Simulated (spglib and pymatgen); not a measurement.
Simulated powder pattern, Fe Kα, λ = 1.93735 Å (kinematic, ideal powder, no thermal factors, no anomalous dispersion; the 14 strongest lines at most, above 1 %, up to 2θ = 90°):

```json
[
 {"2θ (°)": "27.11", "I/Imax (%)": "19"},
 {"2θ (°)": "28.19", "I/Imax (%)": "20"},
 {"2θ (°)": "30.63", "I/Imax (%)": "17"},
 {"2θ (°)": "39.51", "I/Imax (%)": "14"},
 {"2θ (°)": "47.69", "I/Imax (%)": "35"},
 {"2θ (°)": "48.32", "I/Imax (%)": "71"},
 {"2θ (°)": "51.45", "I/Imax (%)": "100"},
 {"2θ (°)": "51.65", "I/Imax (%)": "53"},
 {"2θ (°)": "56.32", "I/Imax (%)": "47"},
 {"2θ (°)": "56.89", "I/Imax (%)": "87"},
 {"2θ (°)": "57.94", "I/Imax (%)": "45"},
 {"2θ (°)": "58.67", "I/Imax (%)": "19"},
 {"2θ (°)": "81.45", "I/Imax (%)": "15"},
 {"2θ (°)": "89.36", "I/Imax (%)": "15"}
]
```

Question: Pick the candidate that matches the pattern.
A) TaVCo, Amm2 (No. 38), a = 8.0902 Å, b = 4.9531 Å, c = 8.2925 Å, α = β = γ = 90.00°
B) TaCrCo, Amm2 (No. 38), a = 7.9549 Å, b = 4.7923 Å, c = 8.1647 Å, α = β = γ = 90.00°
C) TaCrB4, P6/mmm (No. 191), a = b = 3.0688 Å, c = 6.2078 Å, α = β = 90.00°, γ = 120.00°
D) Ta9(CoS3)2, P-62m (No. 189), a = b = 10.3143 Å, c = 6.5850 Å, α = β = 90.00°, γ = 120.00°

Answer: B, TaCrCo, Amm2 (No. 38), a = 7.9549 Å, b = 4.7923 Å, c = 8.1647 Å, α = β = γ = 90.00°

Other candidates: TaCrB4, DFT-relaxed, Materials Project mp-1217958; Ta9(CoS3)2, DFT-relaxed, Materials Project mp-29580; TaVCo, DFT-relaxed, Materials Project mp-1217850.

Structure: Materials Project mp-1218022, relaxed with DFT. (spglib and pymatgen; tolerance 0.01 Å.)
